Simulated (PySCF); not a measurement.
Gas-phase reaction: N2 + 2 H3SiNH2 ⇌ 2 H2SiNH + 2 NH2

Energies from PySCF, thermal terms from the rigid-rotor harmonic-oscillator model, ideal gas at 1 bar. † marks an energy on the PBE0/def2-TZVP geometry and frequencies; other levels use their own. MP2 and CCSD(T) freeze the core. 6-31G* has spherical d functions here. Open shells (unrestricted): NH2 (multiplicity 2); the rest are closed-shell singlets. B3LYP is the form with VWN-RPA correlation. H3SiNH2, H2SiNH: computed as isolated molecules; such fragments, hydroxides, amides, oligomers or adducts are transient or little studied in the gas. MP2 isn't extrapolated to the basis-set limit; its ΔH°(298 K) is 850.7 kJ in def2-SVP and 826.1 kJ in def2-TZVPP. CCSD(T) isn't extrapolated to the basis-set limit; its ΔH°(298 K) is 815.4 kJ in def2-SVP and 793.9 kJ in def2-TZVPP. The harmonic model lacks anharmonicity and excited electronic states, which grow with temperature; levels with a mode under 35 cm⁻¹ are left out. Internal rotation in H3SiNH2 is treated as a harmonic vibration of one conformer, which makes the entropy rough. Warning, large T1 diagnostic: H2SiNH (CCSD(T)/def2-SVP†).

ΔH° and ΔS° at 298 K: B3LYP/6-31G* 778 kJ, 164 J/K; BLYP/def2-TZVP† 735 kJ, 161 J/K; CCSD(T)/def2-SVP† 815 kJ, 161 J/K; HF/6-31G* 755 kJ, 160 J/K; MP2/def2-TZVPP† 826 kJ, 161 J/K; PBE/def2-SVP 785 kJ, 165 J/K.

**Question.** With the heat capacities included, give log10 K (1 bar) at 600, 1000, 1200, 1600, 1800 K from B3LYP/6-31G*, BLYP/def2-TZVP†, CCSD(T)/def2-SVP†, HF/6-31G*, MP2/def2-TZVPP†, PBE/def2-SVP.

**Answer.** 
| T (K) | B3LYP/6-31G* | BLYP/def2-TZVP† | CCSD(T)/def2-SVP† | HF/6-31G* | MP2/def2-TZVPP† | PBE/def2-SVP |
|---|---|---|---|---|---|---|
| 600 | -59.1 | -55.6 | -62.5 | -57.3 | -63.5 | -59.6 |
| 1000 | -32.1 | -30.0 | -34.2 | -31.0 | -34.8 | -32.4 |
| 1200 | -25.4 | -23.7 | -27.2 | -24.5 | -27.6 | -25.6 |
| 1600 | -17.0 | -15.8 | -18.4 | -16.4 | -18.8 | -17.2 |
| 1800 | -14.2 | -13.2 | -15.5 | -13.7 | -15.8 | -14.4 |
